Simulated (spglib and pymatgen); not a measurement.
## TbSb$_{2}$Pd structure problem

```
CELL_PARAMETERS angstrom
      4.49494     0.00000     0.00000
      0.00000     4.49494     0.00000
      0.00000     0.00000     9.48304
ATOMIC_POSITIONS crystal
  Tb 0.00000 0.50000 0.74524
  Tb 0.50000 0.00000 0.25476
  Sb 0.50000 0.50000 0.00000
  Sb 0.00000 0.00000 0.00000
  Sb 0.00000 0.50000 0.33860
  Sb 0.50000 0.00000 0.66140
  Pd 0.50000 0.50000 0.50000
  Pd 0.00000 0.00000 0.50000
```

Compute the reciprocal basis b1, b2, b3 (a_i·b_j = 2π δ_ij).

rows in 1/Å:
```
1.3978  0.0000  0.0000
0.0000  1.3978  0.0000
0.0000  0.0000  0.6626
```

Zone volume 1.295 Å⁻³.

Reduce the Γ-centred 6×6×4 Monkhorst–Pack mesh by symmetry and time reversal: how many points are left?

30 of 144.

The structure is the DFT-relaxed one (GGA, GGA+U or r2SCAN) of Materials Project entry mp-1095192. (spglib and pymatgen; tolerance 0.01 Å.)
